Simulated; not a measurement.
Molecule: NaH (charge 0, singlet). 
Structure (B3LYP-D3(BJ)/def2-TZVP minimum search):
```
Na
H 1 1.8820
```
Charge 0, spin multiplicity 1.

Atomisation energy built up term by term with the program (kcal/mol; UHF references for open shells; valence terms freeze the core; atomic spin-orbit terms are left out; no core correlation term is included; no scalar relativity (X2C) term is included). CBS(X,Y): correlation extrapolated as X^-3; Hartree-Fock from the larger set.

```tsv
term	basis	kcal/mol
Hartree-Fock	def2-QZVPPD	21.39
CCSD correlation	CBS(def2-TZVPPD,def2-QZVPPD)	___
(T)	CBS(def2-TZVPPD,def2-QZVPPD)	___
sum: De		___
```

**Question.** What belongs in the gaps?

**Answer.** 
- CCSD correlation, kcal/mol: 23.93
- (T), kcal/mol: 0.00
- sum: De, kcal/mol: 45.3
